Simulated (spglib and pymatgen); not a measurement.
**Yb$_{8}$Ge$_{3}$Sb$_{5}$ structure problem**

```cif
data_Ge12Sb20Yb32
_chemical_formula_sum 'Yb32 Ge12 Sb20'
_space_group_name_H-M_alt 'I4/mmm'
_space_group_IT_number 139
_space_group_name_Hall '-I 4 2'
_cell_length_a 16.17735
_cell_length_b 16.17735
_cell_length_c 6.81773
_cell_angle_alpha 90.000
_cell_angle_beta 90.000
_cell_angle_gamma 90.000
loop_
_atom_site_label
_atom_site_type_symbol
_atom_site_symmetry_multiplicity
_atom_site_Wyckoff_symbol
_atom_site_fract_x
_atom_site_fract_y
_atom_site_fract_z
_atom_site_occupancy
Yb1 Yb 16 k 0.14800 0.35200 0.25000 1
Yb2 Yb 8 h 0.37140 0.37140 0.00000 1
Yb3 Yb 8 i 0.00000 0.18580 0.00000 1
Ge1 Ge 8 i 0.00000 0.38210 0.00000 1
Ge2 Ge 4 d 0.00000 0.50000 0.25000 1
Sb1 Sb 8 j 0.22930 0.50000 0.00000 1
Sb2 Sb 8 h 0.19430 0.19430 0.00000 1
Sb3 Sb 4 e 0.00000 0.00000 0.23960 1
```

**Question.** Which lines does a powder of this crystal give with neutron radiation (λ = 1.5401 Å)?

**Answer.** Simulated powder pattern, neutron, λ = 1.5401 Å (kinematic, ideal powder, no thermal factors, coherent scattering alone; the 30 strongest lines at most, above 1 %, up to 2θ = 90°):

```
2θ (°)  d (Å)  I/Imax (%)                 hkl
------  -----  ----------  ------------------
27.27   3.267          15               (112)
30.49   2.928          19               (222)
30.55   2.923         100         (501)+(431)
31.24   2.860          28               (440)
31.50   2.837          57               (312)
33.19   2.696          46               (600)
35.28   2.541          36               (332)
36.17   2.481          36               (422)
39.34   2.288          14         (550)+(710)
44.77   2.022          17               (800)
45.73   1.982          21               (651)
47.83   1.900          33         (712)+(552)
48.92   1.860          43         (503)+(433)
50.57   1.803          38               (732)
53.69   1.705          17               (930)
53.72   1.704          28               (004)
60.40   1.531          12               (653)
61.68   1.502          18            (10 4 0)
63.01   1.474          16               (772)
63.46   1.464          16               (444)
63.59   1.462          29      (10 0 2)+(862)
64.62   1.441          30               (604)
65.92   1.415          12            (10 5 1)
72.01   1.310          29      (11 3 2)+(972)
72.44   1.303          16               (804)
75.59   1.257          22         (505)+(435)
76.33   1.246          21            (11 5 2)
79.40   1.206          20               (934)
84.62   1.144          13  (10 10 0)+(14 2 0)
86.21   1.127          24            (10 4 4)
```

Coordinates from mp-569159 of the Materials Project (computed, not measured). (spglib and pymatgen; tolerance 0.01 Å.)
